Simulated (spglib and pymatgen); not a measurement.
# K4Ta2S11: one structure

Space group P-1 (No. 2); a = 7.475 Å, b = 11.547 Å, c = 11.775 Å, α = 68.69°, β = 86.31°, γ = 85.16°

```
atom  site  symmetry       x       y       z
----  ----  --------  ------  ------  ------
K       2i         1  0.7650  0.3466  0.0567
K       2i         1  0.2647  0.6330  0.4923
K       2i         1  0.4662  0.1918  0.8357
K       2i         1  0.2125  0.0368  0.6118
Ta      2i         1  0.2655  0.3564  0.3386
Ta      2i         1  0.3535  0.1332  0.2008
S       2i         1  0.1642  0.9676  0.2023
S       2i         1  0.6114  0.0833  0.1134
S       2i         1  0.2354  0.3397  0.5357
S       2i         1  0.0609  0.1965  0.3357
S       2i         1  0.3412  0.3642  0.0953
S       2i         1  0.7093  0.0656  0.6347
S       2i         1  0.0412  0.6198  0.7302
S       2i         1  0.2610  0.5886  0.2378
S       2i         1  0.4953  0.1839  0.3628
S       2i         1  0.1832  0.2686  0.0250
S       2i         1  0.5128  0.4920  0.2531
```

Primitive lattice vectors (Å):
```
 7.4750   0.0000   0.0000
 0.9748  11.5062   0.0000
 0.7582   4.2305  10.9624
```

Q: Compute the reciprocal basis b1, b2, b3 (a_i·b_j = 2π δ_ij).

A: rows in 1/Å:
```
 0.8406  -0.0712  -0.0307
 0.0000   0.5461  -0.2107
 0.0000   0.0000   0.5732
```

Zone volume 0.2631 Å⁻³.

Q: Reduce the Γ-centred 5×3×3 Monkhorst–Pack mesh by symmetry and time reversal: how many points are left?

A: 23 of 45.

The structure is the DFT-relaxed one (GGA, GGA+U or r2SCAN) of Materials Project entry mp-18664. (spglib and pymatgen; tolerance 0.01 Å.)
